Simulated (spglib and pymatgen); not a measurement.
# LiCu₃ in P6₃/mmc

Space group P6₃/mmc (No. 194); a = b = 5.068 Å, c = 4.162 Å, α = β = 90.00°, γ = 120.00°

```
atom  site  symmetry       x       y       z
----  ----  --------  ------  ------  ------
Li      2d      -6m2  0.6667  0.3333  0.2500
Cu      6h       mm2  0.1659  0.3319  0.2500
```

### Question
Describe the stacking of atomic layers parallel to (101) and the surface mesh of an ideal cut.

### Answer
Surface mesh 5.068 Å × 6.558 Å, angle 112.7°, area 30.65 Å². The stacking repeats (up to a lateral shift) every 3.020 Å. Layers (atoms within 0.1 Å grouped), per mesh:

```json
[
 {"layer": "1", "height (Å)": "0.00", "atoms": "Li Cu", "gap to next (Å)": "0.50"},
 {"layer": "2", "height (Å)": "0.50", "atoms": "Cu Li", "gap to next (Å)": "1.01"},
 {"layer": "3", "height (Å)": "1.51", "atoms": "Cu2", "gap to next (Å)": "0.51"},
 {"layer": "4", "height (Å)": "2.02", "atoms": "Cu2", "gap to next (Å)": "1.01"}
]
```

Coordinates from mp-1185338 of the Materials Project (computed, not measured). By spglib and pymatgen, symprec 0.01 Å.
